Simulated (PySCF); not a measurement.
Gas-phase reaction: 3 GeHCl3 = 2 GeCl3 + Cl2 + GeH3Cl

Method: PySCF energies plus ideal-gas RRHO corrections (1 bar). † marks an energy on the PBE0/def2-TZVP geometry and frequencies. MP2 freezes the core. Open shells (unrestricted): GeCl3 (multiplicity 2); the rest are closed-shell singlets. Ge: all electrons, no relativistic terms. GeCl3: computed as isolated molecules; such fragments, hydroxides, amides, oligomers or adducts are transient or little studied in the gas. MP2 isn't extrapolated to the basis-set limit.

```csv
level,"ΔH°(298 K), kJ"
M06-2X/def2-TZVP†,538
MP2/def2-TZVPP†,587
r2SCAN/def2-TZVP†,…
LDA/def2-TZVP†,528
ωB97X-V/def2-TZVP†,…
```

Question: Some entries are withheld; supply them.

Answer: 
- r2SCAN/def2-TZVP†, ΔH°(298 K), kJ: 518
- ωB97X-V/def2-TZVP†, ΔH°(298 K), kJ: 554
